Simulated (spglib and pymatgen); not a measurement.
## Ce₂NiSn₂Pt in Pmc2₁

Space group Pmc2₁ (No. 26); a = 4.577 Å, b = 7.916 Å, c = 7.381 Å, α = β = γ = 90.00°

```json
[
 {"atom": "Ce", "site": "2b", "symmetry": "m..", "x": "0.5000", "y": "0.4466", "z": "0.4841"},
 {"atom": "Ce", "site": "2a", "symmetry": "m..", "x": "0.0000", "y": "0.0547", "z": "0.5126"},
 {"atom": "Ni", "site": "2a", "symmetry": "m..", "x": "0.0000", "y": "0.6624", "z": "0.2931"},
 {"atom": "Sn", "site": "2b", "symmetry": "m..", "x": "0.5000", "y": "0.1749", "z": "0.8167"},
 {"atom": "Sn", "site": "2a", "symmetry": "m..", "x": "0.0000", "y": "0.3457", "z": "0.1756"},
 {"atom": "Pt", "site": "2b", "symmetry": "m..", "x": "0.5000", "y": "0.1597", "z": "0.2179"}
]
```

Task: What layers does a cut along (110) meet, and what is the surface unit cell?

Result: Surface mesh 7.381 Å × 9.144 Å, angle 90.0°, area 67.50 Å². The stacking repeats (up to a lateral shift) every 3.962 Å. Layers (atoms within 0.1 Å grouped), per mesh:

```tsv
layer	height (Å)	atoms	gap to next (Å)
1	0.03	Sn2 Pt Ni	1.12
2	1.16	Ce2	0.43
3	1.58	Ce2	1.12
4	2.71	Sn2 Ni Pt	1.29
```

The structure is the DFT-relaxed one (GGA, GGA+U or r2SCAN) of Materials Project entry mp-1227353. Worked out with spglib and pymatgen to 0.01 Å.
